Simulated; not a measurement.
A run for the program: R-CCSD(T)/cc-pVDZ on GeH4Se2 (SMILES [SeH][GeH2][SeH]), a point of a torsion scan. The run froze 42 orbitals, filled d shells among them.

Input for the program:
```yaml
crystal:
  periodic: [false, false, false]
  atoms:
    - {symbol: Se, position_ang: [-1.97687212, 0.74134153, -0.40521904]}
    - {symbol: Ge, position_ang: [-0.29803407, -0.87122123, -0.06384455]}
    - {symbol: Se, position_ang: [-1.00882506, -2.76968038, 1.10583785]}
    - {symbol: H, position_ang: [-1.25506204, 1.75917941, 0.31106210]}
    - {symbol: H, position_ang: [0.86538177, -0.18907285, 0.64518815]}
    - {symbol: H, position_ang: [0.23009046, -1.36529114, -1.39716080]}
    - {symbol: H, position_ang: [-1.83595576, -2.01937153, 2.01474752]}
basis:
  gaussian:
    orbitals: cc-pVDZ
magnetization: {spin_polarized: false}
correlation: {method: ccsd_t, electrons: outside_noble_gas}
scf: {lower_state_search: off}
```

Program output:

```
WARN dft: RAYON_NUM_THREADS=1 ignored (pool sized by the plan → 1); use --threads N
Functional definition: HF
these checks for a lower state are left out or cut short: stability, starts, cluster_reference, orbital_swaps, neighbouring_geometries, increment
integrals: 0.16 GiB planned
1157 factors; integrals over basis functions are off by at most 8.2e-4 eV
mean field: 0.46 GiB planned
mean field evaluation 1: about -187140.6724 eV, gradient 1.6e1 eV
mean field evaluation 2: about -187140.6801 eV, gradient 1.6e1 eV
mean field evaluation 4: about -187141.8105 eV, gradient 1.9e0 eV
mean field evaluation 8: about -187141.8290 eV, gradient 2.7e-2 eV
mean field -187141.82903330 eV, -6877.3353676859 hartree, gradient 2.8e-6 eV, S^2 0.000000; 0 other end points of the search recorded, 0 dependent functions left out
42 core orbitals not correlated
reference -187141.82903330 eV, -6877.3353676859 hartree; 10, 10 occupied and 49, 49 virtual orbitals, 1157 factors
second order -8.95474652 eV of doubles, -0.00000000 eV of singles
coupled cluster: 0.20 GiB planned
cycle   1  -9.88934172 eV  change   -9.3e-1 eV  update   7.7e-2
cycle   2  -10.21579239 eV  change   -3.3e-1 eV  update   2.4e-2
cycle   3  -10.24736556 eV  change   -3.2e-2 eV  update   7.6e-3
cycle   4  -10.24539694 eV  change    2.0e-3 eV  update   2.2e-3
cycle   5  -10.24469995 eV  change    7.0e-4 eV  update   7.3e-4
cycle   6  -10.24453217 eV  change    1.7e-4 eV  update   2.3e-4
cycle   7  -10.24453057 eV  change    1.6e-6 eV  update   7.7e-5
cycle   8  -10.24454649 eV  change   -1.6e-5 eV  update   2.5e-5
cycle   9  -10.24454381 eV  change    2.7e-6 eV  update   9.6e-6
perturbative correction -0.27611581 eV, -0.0101470688 hartree
Total energy: -187152.34969292 eV, -6877.7219947958 hartree
Checks for a lower state left out: stability, starts, cluster_reference, orbital_swaps, neighbouring_geometries, increment
```

Self-consistency was reached.

Cost: about 7 core-seconds (a rough figure).
